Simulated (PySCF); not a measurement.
Gas-phase reaction: AlH3.NH3 + 3 AlCl2NH2 + 2 Al = 2 N2 + 6 AlH2Cl

Computed with PySCF (xtb for GFN2) and rigid-rotor harmonic-oscillator thermochemistry at 1 bar. † marks an energy on the PBE0/def2-TZVP geometry and frequencies; other levels use their own. CCSD(T) freezes the core. Open shells (unrestricted): Al (multiplicity 2); the rest are closed-shell singlets. GFN2 has no spin-polarisation term. Spin-orbit splitting is ignored; it lowers the true energy and changes the entropy of Al. Adducts (AlH3.NH3) have no counterpoise correction, and HF, PBE, BLYP, B3LYP and PBE0 lack dispersion. AlH3.NH3, AlCl2NH2, AlH2Cl: computed as isolated molecules; such fragments, hydroxides, amides, oligomers or adducts are transient or little studied in the gas. CCSD(T) isn't extrapolated to the basis-set limit.

GFN2-xTB gives ΔH°(298 K) = -407 kJ.

**Question.** What do ωB97M-V/def2-TZVP†, CCSD(T)/def2-TZVPP†, PBE0/def2-QZVP† give?

**Answer.** ωB97M-V/def2-TZVP†: 112 kJ; CCSD(T)/def2-TZVPP†: 114 kJ; PBE0/def2-QZVP†: 199 kJ. For scale, ΔH°(298 K) is -407 kJ at this level, 112 kJ at ωB97M-V/def2-TZVP†, and runs from -407 to 300 kJ over the 20 levels computed († marks an energy on the PBE0/def2-TZVP geometry).
